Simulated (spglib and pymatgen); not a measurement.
# B₃Pd₁₆: one structure

Input:

```
B3Pd16
1.0
    8.12030    -4.05502     0.00000
    8.12030     4.05502     0.00000
   -4.06149     0.00000     8.06029
B Pd
6 32
Direct
  0.62480   0.37520   0.25000
  0.37520   0.62480   0.75000
  0.93350   0.69910   0.00070
  0.06650   0.30090   0.99930
  0.30090   0.06650   0.49930
  0.69910   0.93350   0.50070
  0.37010   0.62990   0.25000
  0.62990   0.37010   0.75000
  0.87940   0.12060   0.25000
  0.12060   0.87940   0.75000
  0.06640   0.81660   0.99990
  0.93360   0.18340   0.00010
  0.18340   0.93360   0.50010
  0.81660   0.06640   0.49990
  0.56050   0.31150   0.99320
  0.43950   0.68850   0.00680
  0.68850   0.43950   0.50680
  0.31150   0.56050   0.49320
  0.00080   0.75220   0.25540
  0.99920   0.24780   0.74460
  0.24780   0.99920   0.24460
  0.75220   0.00080   0.75540
  0.49880   0.24720   0.25020
  0.50120   0.75280   0.74980
  0.75280   0.50120   0.24980
  0.24720   0.49880   0.75020
  0.19220   0.43600   0.00080
  0.80780   0.56400   0.99920
  0.56400   0.80780   0.49920
  0.43600   0.19220   0.50080
  0.67890   0.94690   0.99980
  0.32110   0.05310   0.00020
  0.05310   0.32110   0.50020
  0.94690   0.67890   0.49980
  0.87310   0.62490   0.74500
  0.12690   0.37510   0.25500
  0.37510   0.12690   0.75500
  0.62490   0.87310   0.24500
```

Determine the space group and list the independent atoms.

Monoclinic, point group 2/m, Pearson symbol mS76; the primitive cell holds 38 atoms. Sites, in one of the equivalent choices of origin:

Space group C2/c (No. 15); a = 16.2406 Å, b = 8.1100 Å, c = 9.0257 Å, α = γ = 90.00°, β = 116.74°

| atom | site | symmetry | x | y | z |
|---|---|---|---|---|---|
| B | 4e | 2 | 0.0000 | 0.6248 | 0.2500 |
| B | 8f | 1 | 0.1837 | 0.1172 | 0.4993 |
| Pd | 4e | 2 | 0.0000 | 0.3701 | 0.2500 |
| Pd | 4e | 2 | 0.0000 | 0.1206 | 0.7500 |
| Pd | 8f | 1 | 0.0585 | 0.1249 | 0.5001 |
| Pd | 8f | 1 | 0.0640 | 0.3755 | 0.0068 |
| Pd | 8f | 1 | 0.1235 | 0.1243 | 0.2446 |
| Pd | 8f | 1 | 0.3730 | 0.1258 | 0.2502 |
| Pd | 8f | 1 | 0.3141 | 0.1219 | 0.5008 |
| Pd | 8f | 1 | 0.1871 | 0.1340 | 0.0002 |
| Pd | 8f | 1 | 0.2490 | 0.3759 | 0.2450 |

Coordinates from mp-1196893 of the Materials Project (computed, not measured). Worked out with spglib and pymatgen to 0.01 Å.
